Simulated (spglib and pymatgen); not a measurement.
Cs₂ZnCl₄ structure problem

```cif
data_Cl16Cs8Zn4
_chemical_formula_sum 'Cs8 Zn4 Cl16'
_space_group_name_H-M_alt 'Pnma'
_space_group_IT_number 62
_space_group_name_Hall '-P 2ac 2n'
_cell_length_a 9.79083
_cell_length_b 7.41264
_cell_length_c 13.02701
_cell_angle_alpha 90.000
_cell_angle_beta 90.000
_cell_angle_gamma 90.000
loop_
_atom_site_label
_atom_site_type_symbol
_atom_site_symmetry_multiplicity
_atom_site_Wyckoff_symbol
_atom_site_fract_x
_atom_site_fract_y
_atom_site_fract_z
_atom_site_occupancy
Cs1 Cs 4 c 0.36336 0.25000 0.40506 1
Cs2 Cs 4 c 0.01847 0.25000 0.67496 1
Zn1 Zn 4 c 0.26616 0.25000 0.07843 1
Cl1 Cl 4 c 0.49611 0.25000 0.09497 1
Cl2 Cl 4 c 0.18438 0.25000 0.91489 1
Cl3 Cl 8 d 0.17809 0.00093 0.15357 1
```

### Question
Which lines does a powder of this crystal give with Fe Kα radiation (λ = 1.93735 Å)?

### Answer
Simulated powder pattern, Fe Kα, λ = 1.93735 Å (kinematic, ideal powder, no thermal factors, no anomalous dispersion; the 30 strongest lines at most, above 1 %, up to 2θ = 90°):

```csv
2θ (°),d (Å),I/Imax (%),hkl
24.41,4.583,16,(201)
25.57,4.377,90,(112)
27.43,4.085,17,(210)
28.25,3.969,15,(103)
28.66,3.913,22,(202)
28.78,3.898,62,(211)
29.97,3.747,89,(013)
30.30,3.706,100,(020)
34.61,3.257,46,(004)
34.70,3.249,29,(203)
35.63,3.166,63,(301)
36.91,3.060,27,(122)
38.87,2.911,41,(311)
39.28,2.882,52,(221)
39.71,2.852,21,(114)
41.90,2.709,33,(123)
42.20,2.691,27,(222)
43.59,2.609,35,(303)
46.72,2.443,35,(223)
47.46,2.407,23,(321)
51.04,2.248,15,(132)
52.21,2.201,23,(314)
53.62,2.148,18,(033)
55.43,2.083,16,(125)
62.27,1.873,15,(026)+(511)
63.03,1.853,26,(040)
64.91,1.805,16,(017)
67.23,1.750,22,(226)
70.75,1.673,26,(522)
72.57,1.637,15,(514)
```

Structure: Materials Project mp-540578, relaxed with DFT. (spglib and pymatgen; tolerance 0.01 Å.)
